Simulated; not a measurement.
Rows from a G0W0 calculation on K2LiScI6 (double perovskite (elpasolite)) (Fm-3m) (G0W0 on PBEsol, plane waves, PAW; 2×2×2 mesh, 1052 empty bands, screening to 120 eV), in eV. Spin-orbit coupling is left out.

```
row  k  band  start       Σx  Σc at the solution      Vxc
  A  Γ    v1  5.090  -17.910               1.761  -15.188
  B  Γ    c1  7.002   -9.180              -6.133  -16.360
```

Work out each quasiparticle level and how far it moved.

The quasiparticle equation reads E = start + Σx + Σc(E) − Vxc.

```
row  E (eV)  shift (eV)
  A   4.129      −0.962
  B   8.049      +1.047
```

Limits: not at the basis limit; no spin-orbit coupling; coarse k mesh.

Measured cost: 4.4 min on 4 threads of Arm Neoverse V1, shared host (G0W0, PBEsol, K2LiScI6, 10 atoms, k-mesh 2×2×2, cutoff 420 eV, 1052 empty bands, screening cutoff 120 eV, contour deformation).

[Paths, hosts, dates, memory and timing lines, banners, echoed tables and standing remarks are left out of the program output.]

[Logs are printed without paths, hosts, clocks, repeated set-up lines and the standing remarks that a program may print on its own settings, such as how far it seeks lower states.]

[Runs of the session that timed out or met a known fault of the program may be left out.]

[Cells called generated may have been cut or substituted from an entry of the Crystallography Open Database or the Materials Project.]

[Hosts, paths, dates, database ids (printed as entryN), source tags and the programs' standing remarks are cut or masked in the printed files.]
